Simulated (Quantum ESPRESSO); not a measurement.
Field gradients of ZnO from a PBE PAW density (pw.x of a modified build of Quantum ESPRESSO, JTH datasets) with the all-electron reconstruction of Petrilli and co-workers, 22.5 Ha, k-mesh 8×8×8 through Γ:

```xyz
2
Lattice="0.0000 2.3020 2.2679 2.2679 0.0000 2.2679 2.2679 2.3020 0.0000" Properties=species:S:1:pos:R:3 pbc="T T T"
Zn     0.0000     0.0000     0.0000
O      3.4018     3.4531     3.4018
```
The cell was made here from a computed Materials Project entry: strained by +1 % along the cube axis and by -0.5 % across it, atoms relaxed (PBE without dispersion, pw.x of Quantum ESPRESSO, symmetry kept). The parent is ZnO in F-43m; whether this form has been observed was not checked. Stability against distortions was not tested.

Vzz is the sum of three terms, each taken along its main axis: the smooth valence density, the ions (nucleus and frozen core) with the augmentation charges of all other spheres, and the all-electron minus smooth density in the atom's own sphere. The split hangs on the datasets.  Cores are frozen. Against all-electron runs on small test molecules, this scheme's |Vzz| missed by +4 % on Zn, −2 to +6 % on O.

| site | smooth valence density | ions and other spheres | own sphere | Vzz (a.u.) |
|---|---|---|---|---|
| Zn (atom 1) | -0.005 | 0.006 | [?] | [?] |
| O (atom 2) | 0.001 | 0.005 | [?] | [?] |

Problem. Complete the blanks.

Solution. 
- Zn (atom 1), own sphere: -0.033
- Zn (atom 1), Vzz (a.u.): -0.033
- O (atom 2), own sphere: 0.018
- O (atom 2), Vzz (a.u.): 0.024
